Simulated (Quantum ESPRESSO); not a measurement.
Quick settings and what they miss: Fe3Pt (P1, 4 atoms in the cell)

Self-consistent single point.

```yaml
crystal:
  lattice:
    - [3.75085, 0.00000, 0.00000]
    - [0.00000, 3.75085, 0.00000]
    - [0.00000, 0.00000, 3.75085]
  atoms:
    - { symbol: Fe, position: [0.00849, 0.49936, 0.48648], spin: 4.0 }
    - { symbol: Fe, position: [0.52421, 0.00045, 0.50381], spin: 4.0 }
    - { symbol: Fe, position: [0.47791, 0.50523, 0.98746], spin: 4.0 }
    - { symbol: Pt, position: [0.98939, 0.99496, 0.02225], spin: 1.0 }
```
(The spins are starting values, not results.)

Level of theory: PBEsol, GBRV 1.5 ultrasoft (PBESOL) pseudopotentials (plane waves; Quantum ESPRESSO).

Base settings: ecutwfc = 50 Ry; ecutrho = 400 Ry; occupations = smearing; smearing = mp; degauss = 0.019992 Ry; nspin = 2; potentials = {Fe: fe_pbesol_v1.5.uspp.F.UPF, Pt: pt_pbesol_v1.4.uspp.F.UPF}; K_POINTS = automatic 4 4 4 0 0 0; conv_thr = 1e-09 Ry; mixing_beta = 0.3.

Tight run (finer mesh or higher cutoff; not a proven limit): ecutwfc: 50 Ry → 70 Ry; ecutrho: 400 Ry → 560 Ry; conv_thr: 1e-09 Ry → 7.3e-11 Ry; K_POINTS: automatic 4 4 4 0 0 0 → automatic 6 6 6 0 0 0. It gave Fermi level (on the code's own zero) 18.06 eV; pressure -7.70 GPa; largest force (vector length) 1.184 eV/Å; size of the cell's spin moment 8.84 μB; site moments (μB, in the program's spheres or projections) Fe 2.82, Fe 2.83, Fe 2.83, Pt 0.42.

Quick runs, as changes from the base:
- A: the base itself
- B: ecutwfc: 50 Ry → 25 Ry; ecutrho: 400 Ry → 200 Ry; conv_thr: 1e-09 Ry → 7.3e-06 Ry
- C: conv_thr: 1e-09 Ry → 7.3e-05 Ry
- D: ecutwfc: 50 Ry → 40 Ry; ecutrho: 400 Ry → 320 Ry; K_POINTS: automatic 4 4 4 0 0 0 → automatic 6 6 6 0 0 0

Energies are extrapolated to zero smearing width, which holds to low order in the width alone (under cold and Methfessel-Paxton smearing the free energy itself is taken).

Dashes: pressure of B, C, not trusted under this conv_thr with d or f elements.

The count of work is k-points × plane waves × bands × iterations; it is no time. Core times come from one kind of shared machine and are given to one figure; runs under 30 s give none.

The starting cell comes from a database of computed structures (which also holds hypothetical and non-ambient phases and stackings), without a prior relaxation at this level. Its atoms were displaced at random from the sites of space group no. 221. The magnetic order is the one reached from the typed start; others were not searched systematically. In the base run, with a pressure of about -8 GPa the cell is away from its equilibrium volume at this level. In the base run, forces exceed 1 eV/Å. Without a gap this mesh is coarse (it stands for a supercell whose shortest vector is 15 Å).

| run | energy less tight (meV/atom) | pressure less tight (GPa) | largest miss in a force vector (eV/Å) | count of work / tight | core time / tight (rough) |
|---|---|---|---|---|---|
| A | 0.1 | -0.43 | 0.062 | 0.19 | 0.2 |
| B | 1850.0 | – | 0.205 | 0.040 | 0.05 |
| C | 0.2 | – | 0.064 | 0.11 | 0.10 |
| D | 17.9 | -0.05 | 0.002 | 0.44 | 0.4 |

Among the runs at the tight run's level, the energy misses run from 0.1 to 1850.0 meV/atom.

Left out of this page: 2 runs of the series outside the window shown, repeating another row's setting, or not comparable.
